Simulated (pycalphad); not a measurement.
An equivalent pycalphad script:

```python
from pycalphad import Database, equilibrium, calculate, variables as v
import numpy as np
db = Database('COST507.tdb')
comps = ['CR', 'AL', 'VA']
phases = ['AL11CR2', 'AL13CR2', 'AL4CR', 'AL8CR5_H', 'AL8CR5_L', 'AL9CR4_H', 'AL9CR4_L', 'ALCR2', 'BCC_A2', 'FCC_A1', 'LIQUID']
eq = equilibrium(db, comps, phases, {v.X('AL'): 0.0169, v.T: np.arange(2350, 499, -75), v.P: 101325, v.N: 1}, output=['HM', 'SM'])
```

Computed with pycalphad from the COST 507 light-alloy database (1999), at 1 atm. The data set is of 1999 and partly superseded. Phase fractions are per mole of atoms. Kinetics are ignored, which matters at the lower temperatures.

Results at three of the temperatures:

```
T = 775.00 K, P = 101325 Pa, N = 1 mol of atoms
G = -26211 J/mol, H = 11859 J/mol, S = 49.12 J/(mol K)  (SER reference)
chemical potentials (J/mol): Cr -25040, Al -94321
phase             fraction      x(Cr)      x(Al)
BCC_A2              1.0000     0.9831     0.0169
```

```
T = 700.00 K, P = 101325 Pa, N = 1 mol of atoms
G = -22634 J/mol, H = 9726 J/mol, S = 46.23 J/(mol K)  (SER reference)
chemical potentials (J/mol): Cr -21507, Al -88201
phase             fraction      x(Cr)      x(Al)
BCC_A2              1.0000     0.9831     0.0169
```

```
T = 625.00 K, P = 101325 Pa, N = 1 mol of atoms
G = -19283 J/mol, H = 7650 J/mol, S = 43.09 J/(mol K)  (SER reference)
chemical potentials (J/mol): Cr -18199, Al -82317
phase             fraction      x(Cr)      x(Al)
BCC_A2              1.0000     0.9831     0.0169
```

Changes of the phase set, refined by bisection:

| T (°C) | phases above | phases below |
|---|---|---|
| 1908.3 | liquid | bcc |

BCC_A2 is bcc.
